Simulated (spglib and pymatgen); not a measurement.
## TbVO4 in I4₁/amd

Space group I4₁/amd, origin choice 1 (No. 141); a = b = 7.1601 Å, c = 6.3067 Å, α = β = γ = 90.00°

```json
[
 {"atom": "Tb", "site": "4b", "symmetry": "-4m2", "x": "0.0000", "y": "0.0000", "z": "0.5000"},
 {"atom": "V", "site": "4a", "symmetry": "-4m2", "x": "0.0000", "y": "0.0000", "z": "0.0000"},
 {"atom": "O", "site": "16h", "symmetry": ".m.", "x": "0.1840", "y": "0.0000", "z": "0.1743"}
]
```

Question: List all atoms of the conventional cell.

Answer: 24 atoms, in fractional coordinates:

```tsv
atom	x	y	z
Tb	0.0000	0.0000	0.5000
Tb	0.0000	0.5000	0.7500
Tb	0.5000	0.0000	0.2500
Tb	0.5000	0.5000	0.0000
V	0.0000	0.0000	0.0000
V	0.0000	0.5000	0.2500
V	0.5000	0.0000	0.7500
V	0.5000	0.5000	0.5000
O	0.0000	0.1840	0.8257
O	0.0000	0.3160	0.4243
O	0.0000	0.6840	0.4243
O	0.0000	0.8160	0.8257
O	0.1840	0.0000	0.1743
O	0.1840	0.5000	0.0757
O	0.3160	0.0000	0.5757
O	0.3160	0.5000	0.6743
O	0.5000	0.1840	0.9243
O	0.5000	0.3160	0.3257
O	0.5000	0.6840	0.3257
O	0.5000	0.8160	0.9243
O	0.6840	0.0000	0.5757
O	0.6840	0.5000	0.6743
O	0.8160	0.0000	0.1743
O	0.8160	0.5000	0.0757
```

The structure is the DFT-relaxed one (GGA, GGA+U or r2SCAN) of Materials Project entry mp-19121. Analysis: spglib and pymatgen, 0.01 Å.
